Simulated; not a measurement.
Worked example: self-consistent single point of FePt (P4/mmm, 2 atoms in the cell) in the unnamed code

Computed with PBE (plane waves, PAW; the unnamed code).

Input as run:

Input for the unnamed code:
```yaml
crystal:
  lattice:
    - [2.687080, 0.000000, 0.000000]
    - [0.000000, 2.687080, 0.000000]
    - [0.000000, 0.000000, 3.681300]
  atoms:
    - { symbol: Fe, position: [0.000000, 0.000000, 0.000000], spin: 4.0 }
    - { symbol: Pt, position: [0.500000, 0.500000, 0.500000], spin: 1.0 }
basis:
  ecutwfc: 30.9 Ry
kpoints:
  mp_grid:
    grid: [12, 12, 9]
hamiltonian:
  xc: pbe
  pseudopotentials:
    kind: paw
magnetization:
  spin_polarized: true
scf:
  occupations:
    method: gaussian
    width: 0.0073 Ry
output:
  forces: true
  eigenvalues: true
  stress: true
```

Output, abridged:

```
WARN dft: RAYON_NUM_THREADS=1 ignored (pool sized by the plan → 1); use --threads N
Pseudopotentials: kind: paw
Pseudopotential: Fe, paw, valence charge 16
Pseudopotential: Pt, paw, valence charge 18
Crystal: 2 atoms, lattice volume = 26.580 Å³
Basis set: ecut = 420.4159175005146 eV, 529 PW (Γ), exchange–correlation on 36×36×50 points (8 copies of the dense FFT grid, shifted against one another)
Bands: 24, of which v1, the nominal top of the filled ones, is band 17 counted from 1 (16 counted from 0)
Symmetry: 16 space group operations
Space group: P4/mmm (ITA 123), of the structure as read, at distance tolerance 3.0e-5 Å
Magnetic group: BNS 123.339 (UNI 999), of the structure as read, at distance tolerance 3.0e-5 Å
k-points: 140 of 1296
Initial density: superposition of atomic densities (chi_scale 0.1, normalization cell)
Starting moments: Σ|m| = 5 μB on 2 of 2 sites
Initial wavefunctions: pseudopotential atomic-orbital guess
Eigensolver: davidson
Functional: x = pbe(κ = 0.804, μ = 0.2195149727645171), c = pbe(β = 0.06672455060314922)
SCF iter   1: F=—  HF=-17003.921702 eV  |F-HF|=—  |Δ(HF+E_count)|=         —  Δρ=8.27e-2 (↑8.27e-2 ↓5.60e-2)  dr2=2.25e0  dr2_m=7.52e-1  M=3.317 μB ∫|m|=3.370 μB  β_m=0.30  ethr=3.10e-3  ⟨swp⟩=4.8  Hψ=24895  notcnv=0
Mixer restart at iter 1: flushing history
all-band conjugate gradients solve this SCF's bands
preconditioner: auto → none
SCF iter   2: F=—  HF=-17003.775987 eV  |F-HF|=—  |Δ(HF+E_count)|=   1.46e-1  Δρ=5.41e-2 (↑5.41e-2 ↓4.60e-2)  dr2=1.29e0  dr2_m=3.86e-1  M=3.279 μB ∫|m|=3.353 μB  β_m=0.65  ethr=3.10e-3  ⟨swp⟩=2.0  Hψ=10301  notcnv=0  defer=546
SCF iter   3: F=—  HF=-17004.247829 eV  |F-HF|=—  |Δ(HF+E_count)|=   4.72e-1  Δρ=5.04e-2 (↑5.04e-2 ↓4.89e-2)  dr2=2.63e0  dr2_m=5.11e-3  M=3.356 μB ∫|m|=3.482 μB  β_m=0.44  ethr=3.10e-3  ⟨swp⟩=3.1  Hψ=13482  notcnv=0  defer=585
SCF iter   4: F=—  HF=-17003.888370 eV  |F-HF|=—  |Δ(HF+E_count)|=   3.59e-1  Δρ=5.91e-3 (↑4.59e-3 ↓5.91e-3)  dr2=9.40e-3  dr2_m=2.82e-3  M=3.226 μB ∫|m|=3.370 μB  β_m=0.63  ethr=3.10e-3  ⟨swp⟩=2.6  Hψ=12368  notcnv=0  defer=602
SCF iter   5: F=—  HF=-17003.904303 eV  |F-HF|=—  |Δ(HF+E_count)|=   1.59e-2  Δρ=1.02e-3 (↑5.83e-4 ↓1.02e-3)  dr2=1.90e-4  dr2_m=9.93e-5  M=3.220 μB ∫|m|=3.379 μB  β_m=0.69  ethr=2.76e-5  ⟨swp⟩=2.0  Hψ=13777  notcnv=0  defer=584
SCF iter   6: F=—  HF=-17003.905286 eV  |F-HF|=—  |Δ(HF+E_count)|=   9.83e-4  Δρ=6.29e-4 (↑6.29e-4 ↓2.92e-4)  dr2=1.52e-4  dr2_m=2.19e-5  M=3.221 μB ∫|m|=3.383 μB  β_m=0.81  ethr=5.58e-7  ⟨swp⟩=2.2  Hψ=11055  notcnv=0  defer=584
SCF iter   7: F=—  HF=-17003.905385 eV  |F-HF|=—  |Δ(HF+E_count)|=   9.89e-5  Δρ=2.84e-4 (↑2.37e-4 ↓2.84e-4)  dr2=4.68e-5  dr2_m=1.02e-5  M=3.219 μB ∫|m|=3.382 μB  β_m=0.73  ethr=4.47e-7  ⟨swp⟩=2.0  Hψ=10160  notcnv=0  defer=584
SCF iter   8: F=—  HF=-17003.905364 eV  |F-HF|=—  |Δ(HF+E_count)|=   2.11e-5  Δρ=1.35e-4 (↑1.02e-4 ↓1.35e-4)  dr2=1.43e-5  dr2_m=1.33e-6  M=3.219 μB ∫|m|=3.383 μB  β_m=0.79  ethr=1.38e-7  ⟨swp⟩=1.1  Hψ=6917  notcnv=0  defer=584
SCF iter   9: F=—  HF=-17003.905363 eV  |F-HF|=—  |Δ(HF+E_count)|=   9.05e-7  Δρ=1.38e-5 (↑1.38e-5 ↓1.35e-5)  dr2=1.54e-7  dr2_m=2.05e-8  M=3.219 μB ∫|m|=3.383 μB  β_m=0.78  ethr=4.19e-8  ⟨swp⟩=2.1  Hψ=8710  notcnv=0  defer=584
SCF iter  10: F=—  HF=-17003.905363 eV  |F-HF|=—  |Δ(HF+E_count)|=   3.89e-9  Δρ=2.28e-6 (↑1.18e-6 ↓2.28e-6)  dr2=6.32e-10  dr2_m=4.39e-10  M=3.219 μB ∫|m|=3.383 μB  β_m=0.85  ethr=4.54e-10  ⟨swp⟩=2.0  Hψ=9600  notcnv=0  defer=584
SCF iter  11: F=-17003.905363 eV  HF=-17003.905363 eV  |F-HF|=2.55e-11  |Δ(HF+E_count)|=   1.04e-9  Δρ=5.19e-7 (↑2.43e-7 ↓5.19e-7)  dr2=5.61e-11  dr2_m=2.22e-11  M=3.219 μB ∫|m|=3.383 μB  ethr=1.86e-12  ⟨swp⟩=5.8  Hψ=25724  notcnv=0
SCF 1 converged in 11 iterations: F = -17003.905363 eV  dr2 = 5.61e-11
SCF converged after 11 iterations
Magnetization: 3.2191 μB (18.6095 up, 15.3905 down)
Absolute magnetization: 3.3836 μB (∫|ρ↑−ρ↓|, with the PAW one-centre terms)
Spin contamination: 0.0839 ħ² per cell (⟨S²⟩ above its minimum at these occupations)
Per-site moments (μB) at R_I (Å): [(2.89172186605814, 1.091231454848668), (0.3867865234087897, 1.091231454848668)]
Free energy (F): -17003.905363 eV
Harris-Foulkes:  -17003.905363 eV  (|F-HF|=2.55e-11)
Internal energy: -17003.898399 eV  (E = F + TS)
E sigma→0 (E₀):  -17003.901881 eV
Entropy (-TS):   -0.006964 eV (-3.482 meV/atom)
Fermi energy:    21.510384 eV
--- Per-component energies (eV) ---
  E_band       = -337.241178
  E_kinetic    = 987.206024
  E_local      = -3553.904834  (includes V_loc(G=0)·N_el)
  E_nonlocal   = 421.420507
  E_hartree    = 1426.738091
  E_xc         = -380.146037
  E_vxc        = -455.283358  (∫ρ·V_xc dr)
  E_paw        = -10822.098786  (= ΣΔE_a)
  E_vpaw       = -590.156933  (= ΣTr[D̂ρ^β])
  E_aug_tail   = 0.001004  (compensation charges beyond the density's cutoff)
  E_ewald      = -5083.114368
  E_smearing   = -0.006964  (= −TS)
  E_closure    = -0.000000  (closes the sum)
  Σ components = -17003.905363   (vs F -17003.905363, Δ=0.00e0)
--- Forces (eV/Å), atoms counted from 1 ---
  atom   1  Fe    -0.00000000     0.00000000     0.00000000
  atom   2  Pt     0.00000000    -0.00000000    -0.00000000
  max |Σ_I F_I| component: 9.31e-29 eV/Å
--- Stress (GPa, compression-positive) ---
       12.260765      -0.000000       0.000000
       -0.000000      12.260765      -0.000000
       -0.000000      -0.000000      13.114341
  P = ⅓ Tr σ = 12.5453 GPa (125.453 kbar)
  The stress holds the Pulay correction. Without it, at fixed plane waves, as pw.x and ABINIT print it: P = 12.4548 GPa
--- Band table (eV; the first three rows and the last of 280) ---
  k-point 0 ↑: bands = ["-77.2468", "-67.2508", "-33.4687", "-33.1628", "-33.1628", "-31.4544", "-31.3477", "-31.3477", "11.5918", "14.8658", "15.0261", "17.9972", "17.9972", "18.5770", "19.4575", "19.6471", "21.0606", "21.2470", "21.2470", [...]
  k-point 1 ↑: bands = ["-77.2467", "-67.2508", "-33.4669", "-33.1623", "-33.1623", "-31.4579", "-31.3482", "-31.3482", "11.7492", "14.9398", "15.0715", "18.0631", "18.0631", "18.5041", "19.4870", "19.5678", "21.0252", "21.0906", "21.0906", [...]
  k-point 2 ↑: bands = ["-77.2467", "-67.2508", "-33.4622", "-33.1612", "-33.1612", "-31.4668", "-31.3494", "-31.3494", "12.1951", "15.1397", "15.1951", "18.2596", "18.2596", "18.3115", "19.3508", "19.5682", "20.6772", "20.6772", "20.9287", [...]
  k-point 139 ↓: bands = ["-76.9634", "-63.8978", "-31.3713", "-31.3713", "-31.1031", "-30.0808", "-30.0609", "-30.0609", "15.2515", "16.6082", "16.6082", "19.0641", "20.1200", "20.1200", "20.3380", "22.3566", "22.5732", "23.3828", "29.0148", [...]
```

The run converged in 11 iterations.

The starting cell comes from a database of computed structures (which also holds hypothetical and non-ambient phases and stackings), without a prior relaxation at this level. Its lattice was rescaled by a random factor within 2.5 % of one. Spin-orbit coupling is off. The magnetic order is the one reached from the typed start; others were not searched systematically. With a pressure of about 13 GPa the cell is away from its equilibrium volume at this level. The unnamed code's pressure includes its estimate of the finite-basis (Pulay) stress.
